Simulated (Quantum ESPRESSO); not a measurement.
Quantum ESPRESSO 7.5, DFT, PBE, plane waves, PseudoDojo 0.5 standard norm-conserving PBE (local tails restored to the Coulomb form): a series of growing systems, each on 32 ranks. The k mesh and basis are held over the series and aren't claimed converged, least of all for the small cells.

```yaml
task: scf
k mesh: gamma
ecutwfc: 84 Ry
ecutrho: 336 Ry
occupations: fixed
tprnfor: true
tstress: false
k-point pools (-nk): 1
diagonalization: david (default)
mixing_mode: plain (default)
mixing_beta: 0.7 (default)
mixing_ndim: 8 (default)
```

Hardware: Intel Xeon 6 (Granite Rapids), 96 cores on 1 socket, 2 hardware threads a core, 3 L3 cache groups, 3 NUMA nodes.

Wall times, medians of two to five repeats, each run alone on the node (launch to exit). Unless noted, each process is bound to its own block of adjacent cores. The times hold for this build (conda-forge: Open MPI 5.0, OpenMP, OpenBLAS 0.3.34 (pthreads), FFTW, ScaLAPACK, ELPA). Scratch files lie in a memory file system.

Measured:

```tsv
system	conv_thr	bands	electrons	G-vectors of the density	SCF iterations	wall time	peak memory
wurtzite AlN, atoms displaced (Al16N16), 32 atoms	3.2e-08 Ry	64	128	117349	15	2.09 s	0.78 GiB
wurtzite AlN, atoms displaced (Al24N24), 48 atoms	4.8e-08 Ry	96	192	176011	15	3.51 s	1.1 GiB
wurtzite AlN, atoms displaced (Al36N36), 72 atoms	7.2e-08 Ry	144	288	264058	17	7.61 s	1.7 GiB
```

Still to run:

```json
[
 {"system": "wurtzite AlN, atoms displaced (Al54N54), 108 atoms", "conv_thr": "1.08e-07 Ry", "bands": "216", "electrons": "432", "G-vectors of the density": "396044"},
 {"system": "wurtzite AlN, atoms displaced (Al72N72), 144 atoms", "conv_thr": "1.44e-07 Ry", "bands": "288", "electrons": "576", "G-vectors of the density": "527922"}
]
```

Task: Extrapolate to the larger systems: what do they cost?

Result: The two largest measured give a power of ln(7.61/3.51) / ln(72/48) = 1.91 in the count of atoms; the table sets what it predicts beside the runs.

```
system                                              time by that power  SCF iterations  wall time  peak memory
--------------------------------------------------  ------------------  --------------  ---------  -----------
wurtzite AlN, atoms displaced (Al54N54), 108 atoms                17 s              16     16.7 s      3.4 GiB
wurtzite AlN, atoms displaced (Al72N72), 144 atoms                29 s              16     30.6 s      5.5 GiB
```

From the smallest system to the largest the time grows as the power 1.8 of the count of atoms; from step to step the powers are 1.3, 1.9, 1.9, 2.1. In the smallest, launch, exit and the like take 0.63 s of the 2.1 s. The largest part is start and exit outside the program's clock (30 %) in the smallest system and FFTs of H·ψ (vloc_psi) (34 %) in the largest.
